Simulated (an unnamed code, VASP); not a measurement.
# BiP: VASP beside the unnamed code, part 2 of 2

One calculation is typed for both programs; each brings its own data sets and cutoff. How far apart do they land? The cell is invented: As first built, before any earlier steps moved the atoms: it takes the Bi structure with some of its atoms replaced by other elements, volume scaled by an estimate. It may not be a known or stable phase. The cell comes out of the VASP series on this material, whose earlier steps may have relaxed, scaled or displaced it; both programs get it as it stands.

VASP 6.6.1 and the unnamed code.

So far: The starting structure; VASP: zone-centre phonons, RPBE.

**3. The unnamed code: zone-centre phonons, RPBE**

Level of this step: the unnamed code beside VASP: Kohn-Sham DFT, plane waves, RPBE (unnamed code).

The unnamed code runs on its default PAW (the set named soft_2) files.

The same cell, functional, mesh and smearing now go to the unnamed code, which takes its cutoff from its data sets.

Input file input.yaml:

```yaml
crystal:
  lattice:
    - [3.6072343946, 0.0, 0.0]
    - [0.0, 3.6072343946, 0.0]
    - [0.0, 0.0, 3.6072318483]
  atoms:
    - { symbol: Bi, position: [0.5, 0.5, 0.9969850481] }
    - { symbol: P, position: [0.0, 0.0, 0.4986619519] }
hamiltonian:
  xc: rpbe
  pseudopotentials: { kind: paw }
kpoints:
  mp_grid: { grid: [11, 11, 11] }
scf:
  occupations: { method: methfessel_paxton, width: 0.2 }
phonons:
  method: dfpt
  qpoints: [[0, 0, 0]]
```

Run with:

```console
dft run input.yaml --threads 4 --pin off --max-ram 9216MiB --backend cpu --events-out ev --progress --plain --runs-dir out
```

Numbers of over 12 decimals in the logs are rounded to 6 here.

Log:

```text
zone centre: on kpoints.mp_grid the ground state, and the responses unless they are solved on pairs of k-points, stand on 216 of the mesh's 1331 k-points, reduced under 4 symmetry operations, with k and −k counted as one. Each operation leaves every solved displacement unchanged or reverses it
Engine: dft, aarch64-unknown-linux-gnu
Pseudopotentials: kind: paw
Pseudopotential: Bi, paw, valence charge 15, recommended cutoff 420 eV (normal), Bi.paw
Pseudopotential: P, paw, valence charge 5, recommended cutoff 420 eV (normal), P.paw
Functional definition: RPBE
  parameter kappa = 0.804
  parameter beta = 0.066725
  exchange = rpbe_x(kappa = kappa, mu = beta*pi^2/3)
  correlation = pbe_c(beta = beta)
Crystal: 2 atoms, lattice volume = 46.938 Å³
Basis set: ecut = 420 eV, 925 PW (Γ), exchange–correlation on 50×50×50 points (8 copies of the dense FFT grid, shifted against one another)
Bands: 14, of which v1, the nominal top of the filled ones, is band 10 counted from 1 (9 counted from 0)
Symmetry: 8 space group operations
k-points: 216 of 1331 (irreducible under 4 space group operations, time reversal used)
Non-local potential: Bi, projectors of the file, l = 0: 2, l = 1: 2, l = 2: 2, l = 3: 2
Non-local potential: P, projectors of the file, l = 0: 2, l = 1: 2, l = 2: 2
PAW form: soft (Blöchl's): semilocal exchange-correlation on the pseudo side does not see the compensation charge
PAW frozen core: Bi, regenerated for the run's functional, and the local potential with it (the file was generated under x = pbe(κ = 0.804, μ = 0.219515), c = pbe(β = 0.066725))
PAW frozen core: P, regenerated for the run's functional, and the local potential with it (the file was generated under x = pbe(κ = 0.804, μ = 0.219515), c = pbe(β = 0.066725))
PAW one-centre angular grid: Bi, 590 points (default); XC on 64 Gauss nodes
PAW one-centre angular grid: P, 110 points (default); XC on 64 Gauss nodes
Initial density: superposition of atomic densities (neutral atoms: chi_scale 0, normalization atom), corrected by the library's trained network
Initial wavefunctions: pseudopotential atomic-orbital guess
Functional: x = rpbe, c = pbe(β = 0.066725)
SCF iter   1: F=—  HF=-13170.129137 eV  |F-HF|=—  |Δ(HF+E_count)|=         —  Δρ=2.71e-3  dr2=4.93e-3  ethr=1.77e-3  ⟨swp⟩=5.2  Hψ=16372  notcnv=0
preconditioner: auto → none  [metal: Δε(μ)=0.033 eV  Ē_g=18.123 eV  σ=0.200 eV  W_gap=0.14  n_scr=6 (ndim 8)  ℏωp=24.2 eV  f_vac=0.000  D(μ)=1.73/eV (n_scr^D=18)  sad-step TF]
SCF iter   2: F=—  HF=-13170.127284 eV  |F-HF|=—  |Δ(HF+E_count)|=   1.85e-3  S|Δr|=    0.00e0  Δρ=1.59e-3  dr2=2.51e-3  ethr=2.46e-5  ⟨swp⟩=2.9  Hψ=7258  notcnv=0
SCF iter   3: F=—  HF=-13170.126821 eV  |F-HF|=—  |Δ(HF+E_count)|=   4.63e-4  S|Δr|=    0.00e0  Δρ=4.39e-4  dr2=1.23e-4  ethr=1.25e-5  ⟨swp⟩=2.0  Hψ=3542  notcnv=0
SCF iter   4: F=—  HF=-13170.126791 eV  |F-HF|=—  |Δ(HF+E_count)|=   3.01e-5  S|Δr|=    0.00e0  Δρ=9.84e-5  dr2=2.47e-6  ethr=6.17e-7  ⟨swp⟩=2.1  Hψ=5114  notcnv=0
SCF iter   5: F=—  HF=-13170.126798 eV  |F-HF|=—  |Δ(HF+E_count)|=   7.36e-6  S|Δr|=    0.00e0  Δρ=3.20e-5  dr2=3.23e-7  ethr=1.24e-8  ⟨swp⟩=2.1  Hψ=5314  notcnv=0
SCF iter   6: F=—  HF=-13170.126798 eV  |F-HF|=—  |Δ(HF+E_count)|=   1.07e-7  S|Δr|=    0.00e0  Δρ=6.47e-6  dr2=2.43e-8  ethr=1.62e-9  ⟨swp⟩=2.9  Hψ=5836  notcnv=0
SCF iter   7: F=—  HF=-13170.126798 eV  |F-HF|=—  |Δ(HF+E_count)|=   8.05e-9  S|Δr|=    0.00e0  Δρ=2.48e-6  dr2=2.65e-9  ethr=1.21e-10  ⟨swp⟩=2.0  Hψ=5282  notcnv=0
SCF iter   8: F=—  HF=-13170.126798 eV  |F-HF|=—  |Δ(HF+E_count)|=  8.84e-10  S|Δr|=    0.00e0  Δρ=2.89e-7  dr2=3.54e-11  ethr=1.32e-11  ⟨swp⟩=2.0  Hψ=5290  notcnv=0
SCF iter   9: F=-13170.126798 eV  HF=-13170.126798 eV  |F-HF|=3.64e-12  |Δ(HF+E_count)|=  2.55e-11  S|Δr|=    0.00e0  Δρ=3.78e-8  dr2=5.58e-13  ethr=1.00e-12  ⟨swp⟩=8.8  Hψ=17538  notcnv=0
SCF 1 converged in 9 iterations: F = -13170.126798 eV  dr2 = 5.58e-13
  Residual-converged pass: ⟨swp⟩=1.0  Hψ=3895  notcnv=0  max |occ|·‖R‖ = 7.1e-9 eV (tolerance 1.0e-8 eV)  dr2=5.58e-13  dr2_onsite=2.37e-14  max |Δocc| = 1.2e-9
  greatest PAW one-centre occupation: 0.989 electrons in one spin orbital (limit 2), on the Bi atom at site 0 (counted from 0), in its partial waves of l = 2
DFPT response loops at Γ: preconditioner auto → Kerker (q_TF=auto, 2.367 Å⁻¹) (partly filled bands, converged f_vac=0.000); β = 1.00, the filter's whole step (`scf.mixing.beta` (0.50) is not read by the response loops under this deck's `scf.mixing.preconditioner`; to damp them name `kerker` or `kerker_dos`, under which they read `scf.mixing.beta`, and type it under 1.00, their step now; both keys bind the ground state too); Broyden in place of MSR1
SCF converged after 9 iterations
Stability not checked: this state was not tested for a lower state beside it, because cold or Methfessel-Paxton smearing, or corrected tetrahedra, fill the levels in a way that the test cannot read (fill_not_monotonic; see scf.lower_state_search)
Free energy (F): -13170.126798 eV
Harris-Foulkes:  -13170.126798 eV  (|F-HF|=3.64e-12)
Internal energy: -13170.123516 eV  (E = F + TS)
E sigma→0 (E₀):  -13170.125978 eV
Entropy (-TS):   -0.003282 eV (-1.641 meV/atom)
Fermi energy:    10.964619 eV
--- Per-component energies (eV) ---
  E_band       = -68.357349
  E_kinetic    = 368.485556
  E_local      = -1493.442046  (includes V_loc(G=0)·N_el)
  E_nonlocal   = 594.495192
  E_hartree    = 479.322494
  E_xc         = -212.136822
  E_vxc        = -203.610065  (∫ρ·V_xc dr)
  E_paw        = -11251.015054  (= ΣΔE_a)
  E_vpaw       = -292.930561  (= ΣTr[D̂ρ^β])
  E_aug_tail   = -0.000413  (compensation charges beyond the density's cutoff)
  E_ewald      = -1655.859765
  E_core_change = 0.027342  (= ΣΔE_core)
  E_smearing   = -0.003282  (= −TS)
  E_closure    = 0.000000  (closes the sum)
  Σ components = -13170.126798   (vs F -13170.126798, Δ=0.00e0)
--- Band table (eV; the first three rows and the last of 216) ---
  k-point 0: bands = [... 6 lower, 4.2112, 9.0969, 9.0969, 9.0971, 14.7831, 14.7836, 16.7406, 16.7406]
  k-point 1: bands = [... 6 lower, 3.9866, 9.0095, 9.1905, 9.1905, 14.8546, 15.1525, 16.4031, 16.4549]
  k-point 2: bands = [... 6 lower, 3.3517, 8.9429, 9.4669, 9.4669, 14.7426, 15.0653, 15.7057, 15.7057]
  k-point 215: bands = [... 6 lower, 2.3721, 7.6172, 7.9786, 7.9791, 9.0281, 9.0287, 9.6587, 24.6802]
--- Phonons (Γ-DFPT): 4 representative perturbations + reference, on 216 of 1331 k-points (Σ response iterations 12) ---
  k mesh reduced under 4 symmetry operations, with k and −k counted as one. Each operation leaves every solved displacement unchanged or reverses it
  ASR residual: 1.752e-5 → 0.000e0 eV/Å²; symmetrization residual: 6.778e-6 eV/Å²
  ASR residual per site (eV/Å²): 1.75e-5 1.42e-5
  Γ frequencies (cm⁻¹): -87.70 -87.66 -87.66 0.00 0.00 0.00
  non-analytic LO–TO correction: not included (Born effective charges unavailable; polar crystals: no LO–TO splitting at Γ)
--- Phonons (arbitrary-q DFPT): 1 explicit q-point ---
  q = [0, 0, 0] (of the zone-centre solve; hermiticity 1.78e-5, symmetrization 2.40e-13): -87.70 -87.66 -87.66 -0.00 0.00 0.00
  sum rule: each row above includes the acoustic sum rule's correction from the zone centre's row sums; it moved no ω² by more than (0.35 cm⁻¹)²
```

Wall time 16 s (4 threads of Arm Neoverse V2, shared host); peak memory 0.72 GiB.

The column dr2 measures how far the density is from self-consistency, as an energy; F and HF (Harris–Foulkes) agree once it is small.

**4. Side by side**

Known differences besides the PAW data sets themselves: the cutoff is 420 eV in the unnamed code and 400 eV in VASP; the unnamed code makes its cores anew for this functional, VASP keeps those of its PBE data sets; VASP leaves aspherical gradient terms in its spheres out (LASPH is not set), the unnamed code keeps them. Total energies have different zeros and are not compared.

The two programs side by side:

```
          quantity  unnamed  VASP  difference
     mode 1 (cm⁻¹)   -87.7  -87.3     +0.44 %
mode 2 to 3 (cm⁻¹)   -87.7  -87.1     +0.64 %
```

**5. Summary of results**

| Quantity | Value |
| --- | --- |
| difference in mode 2 to 3 (zone-centre phonons, RPBE) | 0.64 % |

In words: The difference in mode 2 to 3 is 0.64 % (zone-centre phonons, RPBE), within the 3 % picked in this series as the mark of a large difference. How closely two codes agree says nothing of how well the functional describes the real material.

[Lines on the potential files, build, host, timing and source positions are cut from VASP's logs without a mark.]

[Logs are printed without paths, hosts, clocks, repeated set-up lines and the standing remarks that a program may print on its own settings, such as how far it seeks lower states.]

[Hosts, paths, dates, database ids (printed as entryN), source tags and the programs' standing remarks are cut or masked in the printed files.]
